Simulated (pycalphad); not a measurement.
Freezing of Al-Zn-Sn alloys with rising Sn

Source of the numbers: pycalphad with the COST 507 light-alloy database (1999); pressure 1 atm. The database dates from 1999; later assessments differ in places, in temperatures and in the compounds included. Amounts are mole fractions of atoms.

Scheil-Gulliver runs (no diffusion in the solid, steps of 2 K) beside full equilibrium.

```json
[
 {"alloy": "Al-26.89Zn-1.822Sn (wt.%)", "liquidus (K)": "883", "Scheil, half solid (K)": "860", "Scheil, 80 % solid (K)": "814", "Scheil, invariant end (K)": "471", "liquid left at that end": "0.01", "equilibrium solidus (K)": "471"},
 {"alloy": "Al-26.51Zn-3.592Sn (wt.%)", "liquidus (K)": "881", "Scheil, half solid (K)": "856", "Scheil, 80 % solid (K)": "805", "Scheil, invariant end (K)": "471", "liquid left at that end": "0.01", "equilibrium solidus (K)": "471"},
 {"alloy": "Al-26.15Zn-5.315Sn (wt.%)", "liquidus (K)": "878", "Scheil, half solid (K)": "852", "Scheil, 80 % solid (K)": "796", "Scheil, invariant end (K)": "471", "liquid left at that end": "0.02", "equilibrium solidus (K)": "471"},
 {"alloy": "Al-25.8Zn-6.991Sn (wt.%)", "liquidus (K)": "876", "Scheil, half solid (K)": "848", "Scheil, 80 % solid (K)": "788", "Scheil, invariant end (K)": "471", "liquid left at that end": "0.02", "equilibrium solidus (K)": "471"},
 {"alloy": "Al-24.47Zn-13.27Sn (wt.%)", "liquidus (K)": "868", "Scheil, half solid (K)": "836", "Scheil, 80 % solid (K)": "752", "Scheil, invariant end (K)": "471", "liquid left at that end": "0.05", "equilibrium solidus (K)": "471"}
]
```
